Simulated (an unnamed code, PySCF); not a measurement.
This triplet is an excited state, 0.81 eV above the relaxed singlet at the level composite: frozen-core CCSD(T) with HF/cc-pVQZ and the correlation energy extrapolated as X^-3 from cc-pVTZ and cc-pVQZ, plus CCSDT(Q) minus CCSD(T) in cc-pVDZ // PBE0-D3(BJ)/def2-TZVP (unnamed code).

Cartesian coordinates (Å):
```xyz
4

C     -0.7394     0.1686     0.2744
S      0.7717     0.5995    -0.3020
H     -1.5537    -0.3699    -0.1991
H      1.5214    -0.3982     0.2267
```
Charge 0, spin multiplicity 3.

Problem. What is the computed dipole moment, highest occupied spin orbital and total energy (PBE0-D3(BJ)/def2-TZVP in PySCF)?

Solution. 
```
Property                              Value
-----------------------------  ------------
dipole moment                        1.14 D
highest occupied spin orbital      -6.35 eV
total energy                   -11896.95 eV
```
